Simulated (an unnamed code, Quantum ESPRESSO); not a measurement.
# Band offsets of the AlP/Si(110) superlattice, 5 + 5 layers, a = 5.38 Å, part 3 of 7

Aim: valence and conduction offsets of the AlP/Si(110) superlattice, 5 + 5 layers, a = 5.38 Å from the line-up of mean potentials.

Quantum ESPRESSO 7.5; plane-wave DFT, LDA, GBRV ultrasoft pseudopotentials; cross-check by the unnamed code with PAW datasets.

So far. Step 3 (Ground state of bulk AlP): The run needed 8 iterations to bring the estimated error under 1e-07 Ry.

### 7. SCF with pw.x of bulk Si

System of this step: Si, diamond at a = 5.38 Å. The structure is cubic, space group Fd-3m (No. 227). The conventional cell has a = 5.380 Å, b = 5.380 Å, c = 5.380 Å, α = 90.00°, β = 90.00°, γ = 90.00°. Si has 4 Si at 2.33 Å nearest.

b.in reads:

```
&control
  prefix = 'b'
  outdir = './out'
  pseudo_dir = './pseudo'
  calculation = 'scf'
  tprnfor = .true.
/
&system
  ibrav = 0
  nat = 4
  ntyp = 1
  ecutwfc = 40
  ecutrho = 200
  occupations = 'smearing'
  smearing = 'fd'
  degauss = 0.002
/
&electrons
  conv_thr = 1e-07
  mixing_beta = 0.5
  electron_maxstep = 120
/
ATOMIC_SPECIES
  Si  28.0850  si_lda_v1.uspp.F.UPF
CELL_PARAMETERS angstrom
  5.38000000000000 0.00000000000000 0.00000000000000
  0.00000000000000 3.80423448278363 0.00000000000000
  0.00000000000000 0.00000000000000 3.80423448278363
ATOMIC_POSITIONS crystal
  Si  0.000000000000 0.000000000000 0.000000000000
  Si  0.250000000000 0.500000000000 0.000000000000
  Si  0.500000000000 0.500000000000 0.500000000000
  Si  0.750000000000 0.000000000000 0.500000000000
K_POINTS automatic
  6 8 8 0 0 0
```

Run with:

```
OMP_NUM_THREADS=1 mpirun -n 2 pw.x -nk 2 -in b.in > b.out
```

Log:

```text
[banner, memory and clock lines left out]
Program PWSCF v.7.5 starts

          URL

     Found identity + ( -0.5000  0.5000  0.5000) symmetry
     This is a supercell, fractional translations are disabled
     Message from routine setup:
     using ibrav=0 with symmetry is DISCOURAGED, use correct ibrav instead

     G-vector sticks info

     bravais-lattice index     =            0
     lattice parameter (alat)  =      10.1667  a.u.
     unit-cell volume          =     525.4283 (a.u.)^3
     number of atoms/cell      =            4
     number of atomic types    =            1
     number of electrons       =        16.00
     number of Kohn-Sham states=           12
     kinetic-energy cutoff     =      40.0000  Ry
     charge density cutoff     =     200.0000  Ry
     scf convergence threshold =      1.0E-07
     mixing beta               =       0.5000
     number of iterations used =            8  plain     mixing
     Exchange-correlation= SLA  PZ   NOGX NOGC
                           (   1   1   0   0   0   0   0)

     celldm(1)=  10.166727  celldm(2)=   0.000000  celldm(3)=   0.000000
     celldm(4)=   0.000000  celldm(5)=   0.000000  celldm(6)=   0.000000

     crystal axes: (cart. coord. in units of alat)
               a(1) = (   1.000000   0.000000   0.000000 )
               a(2) = (   0.000000   0.707107   0.000000 )
               a(3) = (   0.000000   0.000000   0.707107 )

     reciprocal axes: (cart. coord. in units 2 pi/alat)
               b(1) = (  1.000000  0.000000  0.000000 )
               b(2) = (  0.000000  1.414214  0.000000 )
               b(3) = (  0.000000  0.000000  1.414214 )

     PseudoPot. # 1 for Si read from file:
     ./pseudo/si_lda_v1.uspp.F.UPF
     Pseudo is Ultrasoft + core correction, Zval =  4.0
     Generated by new atomic code, or converted to UPF format
     Using radial grid of  899 points,  6 beta functions with:
                l(1) =   0
                l(2) =   0
                l(3) =   1
                l(4) =   1
                l(5) =   2
                l(6) =   2
     Q(r) pseudized with  8 coefficients,  rinner =    0.900   0.900   0.900
                                                       0.900   0.900

     atomic species   valence    mass     pseudopotential
     Si                4.00    28.08500     Si( 1.00)

      8 Sym. Ops. (no inversion) found

   Cartesian axes

     site n.     atom                  positions (alat units)
         1        Si     tau(   1) = (   0.0000000   0.0000000   0.0000000  )
         2        Si     tau(   2) = (   0.2500000   0.3535534   0.0000000  )
         3        Si     tau(   3) = (   0.5000000   0.3535534   0.3535534  )
         4        Si     tau(   4) = (   0.7500000   0.0000000   0.3535534  )

     number of k points=    60  Fermi-Dirac smearing, width (Ry)=  0.0020
                       cart. coord. in units 2pi/alat
        k(    1) = (   0.0000000   0.0000000   0.0000000), wk =   0.0052083
        k(    2) = (   0.0000000   0.0000000   0.1767767), wk =   0.0208333
        k(    3) = (   0.0000000   0.0000000   0.3535534), wk =   0.0208333
        k(    4) = (   0.0000000   0.0000000   0.5303301), wk =   0.0208333
        k(    5) = (   0.0000000   0.0000000  -0.7071068), wk =   0.0104167
        k(    6) = (   0.0000000   0.1767767   0.1767767), wk =   0.0208333
        k(    7) = (   0.0000000   0.1767767   0.3535534), wk =   0.0416667
        k(    8) = (   0.0000000   0.1767767   0.5303301), wk =   0.0416667
        k(    9) = (   0.0000000   0.1767767  -0.7071068), wk =   0.0208333
        k(   10) = (   0.0000000   0.3535534   0.3535534), wk =   0.0208333
        k(   11) = (   0.0000000   0.3535534   0.5303301), wk =   0.0416667
        k(   12) = (   0.0000000   0.3535534  -0.7071068), wk =   0.0208333
        k(   13) = (   0.0000000   0.5303301   0.5303301), wk =   0.0208333
        k(   14) = (   0.0000000   0.5303301  -0.7071068), wk =   0.0208333
        k(   15) = (   0.0000000  -0.7071068  -0.7071068), wk =   0.0052083
        k(   16) = (   0.1666667   0.0000000   0.0000000), wk =   0.0104167
        k(   17) = (   0.1666667   0.0000000   0.1767767), wk =   0.0416667
        k(   18) = (   0.1666667   0.0000000   0.3535534), wk =   0.0416667
        k(   19) = (   0.1666667   0.0000000   0.5303301), wk =   0.0416667
        k(   20) = (   0.1666667   0.0000000  -0.7071068), wk =   0.0208333
        k(   21) = (   0.1666667   0.1767767   0.1767767), wk =   0.0416667
        k(   22) = (   0.1666667   0.1767767   0.3535534), wk =   0.0833333
        k(   23) = (   0.1666667   0.1767767   0.5303301), wk =   0.0833333
        k(   24) = (   0.1666667   0.1767767  -0.7071068), wk =   0.0416667
        k(   25) = (   0.1666667   0.3535534   0.3535534), wk =   0.0416667
        k(   26) = (   0.1666667   0.3535534   0.5303301), wk =   0.0833333
        k(   27) = (   0.1666667   0.3535534  -0.7071068), wk =   0.0416667
        k(   28) = (   0.1666667   0.5303301   0.5303301), wk =   0.0416667
        k(   29) = (   0.1666667   0.5303301  -0.7071068), wk =   0.0416667
        k(   30) = (   0.1666667  -0.7071068  -0.7071068), wk =   0.0104167
        k(   31) = (   0.3333333   0.0000000   0.0000000), wk =   0.0104167
        k(   32) = (   0.3333333   0.0000000   0.1767767), wk =   0.0416667
        k(   33) = (   0.3333333   0.0000000   0.3535534), wk =   0.0416667
        k(   34) = (   0.3333333   0.0000000   0.5303301), wk =   0.0416667
        k(   35) = (   0.3333333   0.0000000  -0.7071068), wk =   0.0208333
        k(   36) = (   0.3333333   0.1767767   0.1767767), wk =   0.0416667
        k(   37) = (   0.3333333   0.1767767   0.3535534), wk =   0.0833333
        k(   38) = (   0.3333333   0.1767767   0.5303301), wk =   0.0833333
        k(   39) = (   0.3333333   0.1767767  -0.7071068), wk =   0.0416667
        k(   40) = (   0.3333333   0.3535534   0.3535534), wk =   0.0416667
        k(   41) = (   0.3333333   0.3535534   0.5303301), wk =   0.0833333
        k(   42) = (   0.3333333   0.3535534  -0.7071068), wk =   0.0416667
        k(   43) = (   0.3333333   0.5303301   0.5303301), wk =   0.0416667
        k(   44) = (   0.3333333   0.5303301  -0.7071068), wk =   0.0416667
        k(   45) = (   0.3333333  -0.7071068  -0.7071068), wk =   0.0104167
        k(   46) = (  -0.5000000   0.0000000   0.0000000), wk =   0.0052083
        k(   47) = (  -0.5000000   0.0000000   0.1767767), wk =   0.0208333
        k(   48) = (  -0.5000000   0.0000000   0.3535534), wk =   0.0208333
        k(   49) = (  -0.5000000   0.0000000   0.5303301), wk =   0.0208333
[...]
8.5448   8.6563   9.8879  10.7031

          k = 0.1667 0.1768 0.5303 (  2242 PWs)   bands (ev):

    -4.3857  -2.7508  -0.5258   1.3749   2.3675   3.8248   4.0924   4.7341
     8.4943   9.2106   9.8473  10.2148

          k = 0.1667 0.1768-0.7071 (  2250 PWs)   bands (ev):

    -3.5485  -3.5484   0.2021   0.2021   3.0858   3.0858   4.3577   4.3578
     8.9193   8.9193   9.8412   9.8412

          k = 0.1667 0.3536 0.3536 (  2244 PWs)   bands (ev):

    -4.6322  -2.2382  -0.6889   1.9386   2.3555   3.1138   3.8945   4.6327
     8.0139   9.5574   9.7569  10.7349

          k = 0.1667 0.3536 0.5303 (  2238 PWs)   bands (ev):

    -3.9730  -2.3440  -0.6991   1.1935   2.0500   3.4577   3.4715   4.0687
     7.6863   8.3786   9.3694  10.8735

          k = 0.1667 0.3536-0.7071 (  2240 PWs)   bands (ev):

    -3.1310  -3.1310   0.0554   0.0554   2.6753   2.6753   3.8466   3.8466
     7.6925   7.6926   9.9094   9.9095

          k = 0.1667 0.5303 0.5303 (  2243 PWs)   bands (ev):

    -3.3082  -1.8373  -1.1991   0.4123   2.0520   3.1960   3.5138   3.5769
     7.3762   7.4699   8.2447   9.5550

          k = 0.1667 0.5303-0.7071 (  2244 PWs)   bands (ev):

    -2.4549  -2.4548  -0.6080  -0.6080   2.5937   2.5937   3.5634   3.5634
     7.1504   7.1504   8.5011   8.5011

          k = 0.1667-0.7071-0.7071 (  2260 PWs)   bands (ev):

    -1.5677  -1.5677  -1.5677  -1.5676   3.0451   3.0451   3.0451   3.0451
     7.5024   7.5024   7.5024   7.5024

          k = 0.3333 0.0000 0.0000 (  2248 PWs)   bands (ev):

    -5.3582  -3.9036   1.2577   3.8199   3.8199   4.2696   5.0724   5.0724
     6.9003   7.9299   8.1605  10.6066

          k = 0.3333 0.0000 0.1768 (  2237 PWs)   bands (ev):

    -5.2235  -3.7906   1.0117   3.3143   3.3568   3.9218   5.1270   5.2911
     7.4338   8.5384   8.8785   9.7707

          k = 0.3333 0.0000 0.3536 (  2237 PWs)   bands (ev):

    -4.8292  -3.4936   0.1783   1.8100   3.1996   4.2116   5.2428   5.4146
     7.9488   8.3878   9.6242  10.0600

          k = 0.3333 0.0000 0.5303 (  2252 PWs)   bands (ev):

    -4.2173  -3.2392  -0.6336   0.4394   3.6445   4.6302   5.1177   5.2693
     8.0311   8.3999   9.6987   9.7855

          k = 0.3333 0.0000-0.7071 (  2254 PWs)   bands (ev):

    -3.5364  -3.5364  -0.5269  -0.5269   4.3807   4.3807   5.0465   5.0465
     8.3715   8.3715   9.6280   9.6281

          k = 0.3333 0.1768 0.1768 (  2242 PWs)   bands (ev):

    -5.0886  -3.6761   0.8682   2.9876   3.0507   3.8528   4.2074   5.7686
     8.2878   9.2283   9.2383   9.5319

          k = 0.3333 0.1768 0.3536 (  2239 PWs)   bands (ev):

    -4.6936  -3.3731   0.1957   1.8338   2.7262   4.0755   4.1115   5.5634
     9.0085   9.0227   9.7604  10.0302

          k = 0.3333 0.1768 0.5303 (  2245 PWs)   bands (ev):

    -4.0802  -3.1057  -0.5769   0.4989   3.1269   4.3118   4.4123   4.9067
     8.6288   8.9550   9.5283   9.6067

          k = 0.3333 0.1768-0.7071 (  2246 PWs)   bands (ev):

    -3.3967  -3.3967  -0.4653  -0.4653   3.8454   3.8454   4.6311   4.6311
     8.4499   8.4499   9.8731   9.8733

          k = 0.3333 0.3536 0.3536 (  2244 PWs)   bands (ev):

    -4.2962  -3.0467   0.0161   1.5664   2.0027   3.0941   4.1629   4.9980
     8.7564   9.4777   9.6551  10.9273

          k = 0.3333 0.3536 0.5303 (  2248 PWs)   bands (ev):

    -3.6768  -2.7227  -0.5259   0.5473   2.1086   3.0154   4.2518   4.2557
     7.9759   8.7548  10.2340  10.8770

          k = 0.3333 0.3536-0.7071 (  2248 PWs)   bands (ev):

    -2.9836  -2.9836  -0.3862  -0.3862   2.6855   2.6855   4.1085   4.1085
     8.0219   8.0219  11.0728  11.0728

          k = 0.3333 0.5303 0.5303 (  2251 PWs)   bands (ev):

    -3.0422  -2.2157  -0.8016   0.1109   1.7499   2.4670   3.4455   3.8621
     7.7062   8.9777   9.5779  11.0876

          k = 0.3333 0.5303-0.7071 (  2246 PWs)   bands (ev):

    -2.3207  -2.3207  -0.6843  -0.6843   2.1528   2.1528   3.3174   3.3174
     8.2173   8.2173  10.1071  10.1071

          k = 0.3333-0.7071-0.7071 (  2252 PWs)   bands (ev):

    -1.4780  -1.4780  -1.4780  -1.4779   2.5269   2.5269   2.5269   2.5269
     8.9695   8.9695   8.9695   8.9695

          k =-0.5000 0.0000 0.0000 (  2236 PWs)   bands (ev):

    -4.7459  -4.7459   2.7756   2.7756   4.3590   4.3590   4.3590   4.3590
     7.3255   7.3255   9.3399   9.3399

          k =-0.5000 0.0000 0.1768 (  2232 PWs)   bands (ev):

    -4.6188  -4.6188   2.2027   2.2027   4.2358   4.2358   4.4448   4.4449
     7.9417   7.9417   9.8879   9.8880

          k =-0.5000 0.0000 0.3536 (  2238 PWs)   bands (ev):

    -4.2563  -4.2563   0.9267   0.9267   4.4241   4.4241   4.6749   4.6749
     8.4946   8.4946   9.9464   9.9464

          k =-0.5000 0.0000 0.5303 (  2252 PWs)   bands (ev):

    -3.7508  -3.7508  -0.2724  -0.2724   4.8339   4.8339   4.9498   4.9499
     8.2243   8.2243   9.5050   9.5051

          k =-0.5000 0.0000-0.7071 (  2208 PWs)   bands (ev):

    -3.4457  -3.4456  -0.8232  -0.8232   5.0829   5.0829   5.0830   5.0830
     7.8277   7.8277   9.5931   9.5932

          k =-0.5000 0.1768 0.1768 (  2230 PWs)   bands (ev):

    -4.4913  -4.4912   1.9748   1.9748   3.4945   3.4945   4.8377   4.8377
     8.6919   8.6919  10.2115  10.2116

          k =-0.5000 0.1768 0.3536 (  2234 PWs)   bands (ev):

    -4.1269  -4.1269   0.9593   0.9593   3.3736   3.3736   5.0390   5.0390
     9.2134   9.2134   9.6178   9.6179

          k =-0.5000 0.1768 0.5303 (  2262 PWs)   bands (ev):

    -3.6168  -3.6168  -0.1995  -0.1995   3.7754   3.7754   5.0113   5.0113
     8.6395   8.6395   9.8813   9.8814

          k =-0.5000 0.1768-0.7071 (  2248 PWs)   bands (ev):

    -3.3065  -3.3065  -0.7478  -0.7478   4.1203   4.1203   4.8152   4.8152
     8.5919   8.5919   9.4018   9.4018

          k =-0.5000 0.3536 0.3536 (  2250 PWs)   bands (ev):

    -3.7554  -3.7554   0.7600   0.7600   2.4167   2.4167   4.9451   4.9451
     8.6897   8.6897  11.1054  11.1055

          k =-0.5000 0.3536 0.5303 (  2260 PWs)   bands (ev):

    -3.2275  -3.2275  -0.0840  -0.0840   2.4837   2.4837   4.4568   4.4568
     8.7025   8.7025  10.3809  10.3810

          k =-0.5000 0.3536-0.7071 (  2236 PWs)   bands (ev):

    -2.8960  -2.8960  -0.6040  -0.6040   2.7534   2.7534   4.0751   4.0751
     9.3448   9.3448   9.3514   9.3514

          k =-0.5000 0.5303 0.5303 (  2240 PWs)   bands (ev):

    -2.6492  -2.6491  -0.3371  -0.3371   1.9215   1.9215   3.6317   3.6317
     9.0981   9.0981  10.8160  10.8160

          k =-0.5000 0.5303-0.7071 (  2252 PWs)   bands (ev):

    -2.2417  -2.2416  -0.7435  -0.7435   2.0317   2.0317   3.1257   3.1257
     9.7569   9.7569  10.1056  10.1057

          k =-0.5000-0.7071-0.7071 (  2248 PWs)   bands (ev):

    -1.4293  -1.4292  -1.4292  -1.4292   2.3061   2.3061   2.3061   2.3061
    10.4926  10.4926  10.4926  11.3282

     the Fermi energy is     6.5203 ev

!    total energy              =     -38.52082457 Ry
     estimated scf accuracy    <          6.8E-10 Ry
     smearing contrib. (-TS)   =      -0.00000023 Ry
     internal energy E=F+TS    =     -38.52082434 Ry

     The total energy is F=E-TS. E is the sum of the following terms:
     one-electron contribution =      10.51900691 Ry
     hartree contribution      =       2.18058983 Ry
     xc contribution           =     -17.31028557 Ry
     ewald contribution        =     -33.91013550 Ry

     convergence has been achieved in   7 iterations

     Forces acting on atoms (cartesian axes, Ry/au):

     atom    1 type  1   force =     0.00000000    0.00000000    0.00000000
     atom    2 type  1   force =     0.00000443    0.00000000    0.00000000
     atom    3 type  1   force =     0.00000000    0.00000000    0.00000000
     atom    4 type  1   force =    -0.00000443    0.00000000    0.00000000

     Total force =     0.000006     Total SCF correction =     0.000012
     SCF correction compared to forces is large: reduce conv_thr to get better values

     XML data file, charge density, pseudopotentials, collected wavefunctions

```

Numbers from this step:

| Quantity | Value |
| --- | --- |
| free energy | -524.1025 eV |
| Fermi energy | 6.520 eV |

[end of part 3 of 7]

[Logs are printed without paths, hosts, clocks, repeated set-up lines and the standing remarks that a program may print on its own settings, such as how far it seeks lower states.]

[Hosts, paths, dates, database ids (printed as entryN), source tags and the programs' standing remarks are cut or masked in the printed files.]

[Maps of the electrostatic potential energy from the unnamed code leave out the sawtooth potential of an applied field or a dipole correction, so their vacuum need not be flat; planar profiles and work functions include it.]
